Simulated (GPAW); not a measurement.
# 1T-HfSTe monolayer: work function by functional and basis, part 2 of 2

How far do functional and basis move the work function of 1T-HfSTe monolayer?

GPAW 26.7.0; GPAW, PAW setups; layer in a repeated cell with vacuum, relaxation of atoms and in-plane cell (the session's first sound run).

So far, upper work function (eV): step 3 (the slab's potential, PBE, GPAW) 4.74; step 5 (self-consistent run: xc = "vdW-DF2", GPAW, PAW setups, GPAW) 5.02; step 6 (self-consistent run: xc = "LDA") 5.03; step 7 (OptPBE vdW: xc = "optPBE-vdW", GPAW, PAW setups, GPAW) 4.91; step 8 (self-consistent run: xc = "revPBE") 4.63.

**9. Real-space grid: mode = "fd"**

Level of this step: GPAW, PAW setups; slab in vacuum (GPAW).

A real-space grid is a second complete basis, so it checks the plane-wave result.

run.py reads:

```python
import json
import numpy as np
from ase import Atoms
from gpaw import GPAW

slab = Atoms(
    ['Te', 'Hf', 'S'],
    positions=[
        [1.90029, 1.09713, 9.00000],
        [-0.00000, -0.00000, 10.90395],
        [-0.00000, 2.19427, 12.20298]],
    cell=[[3.80058, 0.0, 0.0], [-1.90029, 3.2914, 0.0], [0.0, 0.0, 21.203]],
    pbc=[True, True, False])

slab.calc = GPAW(mode='fd', h=0.18, xc='PBE', kpts={'size': (9, 9, 1), 'gamma': True},
                 occupations={'name': 'fermi-dirac', 'width': 0.05}, nbands='160%',
                 convergence={'density': 1e-05}, maxiter=200,
                 poissonsolver={'dipolelayer': 'xy'},
                 symmetry={'tolerance': 1e-3}, txt='slab.txt')
result = {}
energy = slab.get_potential_energy()
fermi = slab.calc.get_fermi_level()
v = slab.calc.get_electrostatic_potential().mean((0, 1)) - fermi
n = slab.calc.get_pseudo_density().mean((0, 1))
L = slab.cell[2, 2]
z = np.arange(len(v)) * L / len(v)
low, high = slab.positions[:, 2].min(), slab.positions[:, 2].max()
below, above = np.interp([low - 6.8, high + 6.8], z, v)
slopes = [np.interp(x, z, np.gradient(v, z)) for x in (low - 6.8, high + 6.8)]
eps = np.array([[slab.calc.get_eigenvalues(k, s) for k in range(len(slab.calc.get_ibz_k_points()))]
                for s in range(slab.calc.get_number_of_spins())]) - fermi
top, bottom = eps[eps < 0].max(), eps[eps > 0].min()
dipole = slab.get_dipole_moment()[2]
print(f'energy {energy:.4f} eV, Fermi level {fermi:.4f} eV, dipole {dipole:.5f} e A')
print(f'potential 6.8 A off the faces, from the Fermi level: lower {below:.4f} eV, upper {above:.4f} eV')
print(f'slope of the potential there: lower {slopes[0]:.5f}, upper {slopes[1]:.5f} eV/A')
print(f'nearest levels on the mesh: {top:.4f} and {bottom:.4f} eV')
print('magnetic moment', round(slab.get_magnetic_moment(), 3))
result.update(energy=energy, fermi=fermi, dipole=dipole, below=below, above=above, slopes=slopes, edges=[top, bottom],
              z=z.tolist(), v=v.tolist(), n=n.tolist(), positions=slab.positions.tolist(),
              forces=slab.get_forces(apply_constraint=False).tolist(), moments=slab.get_magnetic_moments().tolist())
json.dump(result, open('result.json', 'w'))
```

On the command line:

```console
> OMP_NUM_THREADS=1 OPENBLAS_NUM_THREADS=1 python run.py
```

The log of the run:

```text
energy -18.3717 eV, Fermi level -4.6847 eV, dipole -0.00735 e A
potential 6.8 A off the faces, from the Fermi level: lower 4.6316 eV, upper 4.7379 eV
slope of the potential there: lower -0.00000, upper 0.00000 eV/A
nearest levels on the mesh: -0.3911 and 0.0526 eV
magnetic moment 0.0
```

Elapsed: 67 s, on 1 thread of Arm Neoverse V2, shared host; peak memory 0.51 GiB.

Numbers from this step:

```
dipole along the normal                    : -0.007351 e·Å
levels nearest the Fermi level on the mesh : -0.3911, 0.05257 eV from the Fermi level
upper work function                        : 4.738 eV
lower work function                        : 4.632 eV
```

Electrostatic potential energy of an electron (without an applied field's), less the Fermi level, planar mean against z:

z (Å), electrostatic potential energy of an electron (without an applied field's), less the Fermi level, planar mean (eV) and a bar from the least value:
```
      0.0        4.7 ##############################
      0.5        4.6 ##############################
      1.0        4.6 ##############################
      1.5        4.6 ##############################
      2.0        4.6 ##############################
      2.5        4.6 ##############################
      3.0        4.6 ##############################
      3.5        4.6 ##############################
      4.0        4.6 ##############################
      4.5        4.6 ##############################
      5.0        4.6 ##############################
      5.5        4.6 ##############################
      6.0        4.6 ##############################
      6.5        4.6 ##############################
      7.0        4.4 ##############################
      7.5        3.8 #############################
      8.0        1.3 #########################
      8.5       -7.2 ##############
      9.0      -17.2 
      9.5       -8.5 ############
     10.0       -3.8 ##################
     10.5      -10.7 #########
     11.0      -16.1 ##
     11.5       -9.2 ###########
     12.0      -12.3 #######
     12.5       -7.7 #############
     13.0        1.6 ##########################
     13.5        4.1 #############################
     14.0        4.6 ##############################
     14.5        4.7 ##############################
     15.0        4.7 ##############################
     15.5        4.7 ##############################
     16.0        4.7 ##############################
     16.5        4.7 ##############################
     17.0        4.7 ##############################
     17.5        4.7 ##############################
     18.0        4.7 ##############################
     18.5        4.7 ##############################
     19.0        4.7 ##############################
     19.5        4.7 ##############################
     20.0        4.7 ##############################
     20.5        4.7 ##############################
     21.0        4.7 ##############################
```

The upper face's work function is 4.738 eV, against 4.738 eV in the first plane-wave PBE run at this geometry.

**10. Atomic orbitals: mode = "lcao"**

Atom-centred orbitals end a few angstrom from the surface, which tests how much the density's tail matters.

run.py, as its differences from that of step 9:

```diff
@@ -14,4 +14,4 @@
 
-slab.calc = GPAW(mode='fd', h=0.18, xc='PBE', kpts={'size': (9, 9, 1), 'gamma': True},
-                 occupations={'name': 'fermi-dirac', 'width': 0.05}, nbands='160%',
+slab.calc = GPAW(mode='lcao', basis='dzp', h=0.18, xc='PBE', kpts={'size': (9, 9, 1), 'gamma': True},
+                 occupations={'name': 'fermi-dirac', 'width': 0.05}, nbands='120%',
                  convergence={'density': 1e-05}, maxiter=200,
```

The log of the run:

```text
energy -17.5804 eV, Fermi level -4.6607 eV, dipole -0.02033 e A
potential 6.8 A off the faces, from the Fermi level: lower 4.5137 eV, upper 4.8077 eV
slope of the potential there: lower 0.00000, upper 0.00000 eV/A
nearest levels on the mesh: -0.3946 and 0.0488 eV
magnetic moment 0.0
```

Run time: 52 s. Hardware: 1 thread; peak memory 0.33 GiB.

Numbers from this step:

```
dipole along the normal                    : -0.02033 e·Å
levels nearest the Fermi level on the mesh : -0.3946, 0.04883 eV from the Fermi level
upper work function                        : 4.808 eV
lower work function                        : 4.514 eV
```

The electrostatic potential energy of an electron (without an applied field's), less the Fermi level, planar mean by z:

z (Å), electrostatic potential energy of an electron (without an applied field's), less the Fermi level, planar mean (eV) and a bar from the least value:
```
      0.0        4.7 ##############################
      0.5        4.5 ##############################
      1.0        4.5 ##############################
      1.5        4.5 ##############################
      2.0        4.5 ##############################
      2.5        4.5 ##############################
      3.0        4.5 ##############################
      3.5        4.5 ##############################
      4.0        4.5 ##############################
      4.5        4.5 ##############################
      5.0        4.5 ##############################
      5.5        4.5 ##############################
      6.0        4.5 ##############################
      6.5        4.5 ##############################
      7.0        4.4 #############################
      7.5        3.8 #############################
      8.0        1.3 #########################
      8.5       -7.2 ##############
      9.0      -17.3 
      9.5       -8.6 ############
     10.0       -4.0 ##################
     10.5      -10.9 #########
     11.0      -16.2 #
     11.5       -9.3 ###########
     12.0      -12.4 #######
     12.5       -7.7 #############
     13.0        1.7 ##########################
     13.5        4.2 #############################
     14.0        4.7 ##############################
     14.5        4.8 ##############################
     15.0        4.8 ##############################
     15.5        4.8 ##############################
     16.0        4.8 ##############################
     16.5        4.8 ##############################
     17.0        4.8 ##############################
     17.5        4.8 ##############################
     18.0        4.8 ##############################
     18.5        4.8 ##############################
     19.0        4.8 ##############################
     19.5        4.8 ##############################
     20.0        4.8 ##############################
     20.5        4.8 ##############################
     21.0        4.8 ##############################
```

The upper face's work function is 4.808 eV, against 4.738 eV in the first plane-wave PBE run at this geometry.

**11. Cost and result by level**

Times are for 1 thread of Arm Neoverse V2, shared host. The runs compared:

| no. | run | upper work function (eV) | lower work function (eV) | time | memory (GiB) |
| --- | --- | --- | --- | --- | --- |
| 1 | pw | 4.738 | 4.630 | 25 s | 0.21 |
| 2 | RPBE | 4.622 | 4.511 | 25 s | 0.21 |
| 3 | vdW DF2 | 5.016 | 4.934 | 34 s | 0.37 |
| 4 | LDA | 5.026 | 4.942 | 23 s | 0.2 |
| 5 | optPBE vdW | 4.910 | 4.817 | 35 s | 0.37 |
| 6 | revPBE | 4.628 | 4.519 | 25 s | 0.21 |
| 7 | fd | 4.738 | 4.632 | 67 s | 0.51 |
| 8 | lcao | 4.808 | 4.514 | 52 s | 0.33 |

**12. Side by side**

Results and costs are gathered.

This step: comparison of work functions, dipole and cost (GPAW 26.7.0).

Ladder, by row:

| step | code | work function, upper (eV) | work function, lower (eV) | dipole (e Å) | wall time (s) | peak memory (GiB) | threads |
| --- | --- | --- | --- | --- | --- | --- | --- |
| pw | GPAW | 4.738 | 4.63 | -0.007877 | 25.23 | 0.21 | 1 |
| RPBE | GPAW | 4.622 | 4.511 | -0.008088 | 25.24 | 0.21 | 1 |
| vdW-DF2 | GPAW | 5.016 | 4.934 | -0.006029 | 34.36 | 0.37 | 1 |
| LDA | GPAW | 5.026 | 4.942 | -0.006233 | 23.29 | 0.2 | 1 |
| optPBE-vdW | GPAW | 4.91 | 4.817 | -0.006801 | 35.3 | 0.37 | 1 |
| revPBE | GPAW | 4.628 | 4.519 | -0.007947 | 25.41 | 0.21 | 1 |
| fd | GPAW | 4.738 | 4.632 | -0.007351 | 67.31 | 0.51 | 1 |
| lcao | GPAW | 4.808 | 4.514 | -0.02033 | 52.23 | 0.33 | 1 |

**13. Outcome**

* work function, upper and lower face: 4.738 and 4.630 eV
* dipole along the normal: -0.00788 e Å

With plane waves and PBE the work function is 4.74 eV on the upper face and 4.63 eV on the lower. The two faces differ by 0.11 eV, the step that the slab's dipole makes (e p/(ε0 A) gives 0.11 eV), so the dipole layer is needed. Over the sound runs of the table the upper face's work function spans 4.622 (RPBE) to 5.026 eV (LDA). The relaxation of atoms and cell ran in a fully periodic cell without the dipole layer, so the atoms of this polar layer felt a small spurious field. A level lies at the Fermi level, so the layer came out without a gap at this level of theory, however far the next level lies. The layer's cell and atoms come from the relaxation; spin-orbit coupling and temperature are left out.

[Logs are printed without paths, hosts, clocks, repeated set-up lines and the standing remarks that a program may print on its own settings, such as how far it seeks lower states.]

[Hosts, paths, dates, database ids (printed as entryN), source tags and the programs' standing remarks are cut or masked in the printed files.]
